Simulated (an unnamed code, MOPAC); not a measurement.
Potential energy curve for F2, singlet.

UCCSD(T) = CCSD(T) on UHF/cc-pVTZ, frozen core in the unnamed code; NEVPT2 = SC NEVPT2 on CASSCF(14,8)/cc-pVTZ, frozen core in the unnamed code; AM1, restricted, heats of formation (MOPAC); MRCISD+Q = FIC MRCISD+Q on CASSCF(14,8)/cc-pVTZ, frozen core (unnamed code).

Energies relative to the lowest point of each curve near equilibrium, in kcal/mol:

```tsv
R / Å	UCCSD(T)	NEVPT2	AM1
1.17	37.4	35.6	45.8
1.33	2.2	2.0	7.1
1.38	0.2	0.1	1.6
1.40	0.0	0.0	0.4
1.44	0.6	0.7	0.0
1.58	8.7	8.5	15.3
2.06	33.3	34.5	122.9
2.49	33.8	40.1	172.6
3.02	33.6	41.0	195.9
3.36	33.7	41.0	203.1
4.81	33.9	41.0	218.4
5.56	33.9	41.0	223.0
```

Problem. What does MRCISD+Q give at the same points?

Solution. 1.17: 38.0; 1.33: 3.0; 1.38: 0.4; 1.40: 0.0; 1.44: 0.1; 1.58: 5.7; 2.06: 27.2; 2.49: 32.2; 3.02: 33.1; 3.36: 33.2; 4.81: 33.2; 5.56: 33.2 (kcal/mol).

The unrestricted determinant behind UCCSD(T) is spin-contaminated at 1.38 to 5.56 Å (<S²> up to 1.0, against 0.00 for a pure singlet). The restricted form behind AM1 keeps the bonding electrons paired and can't separate into open-shell fragments.
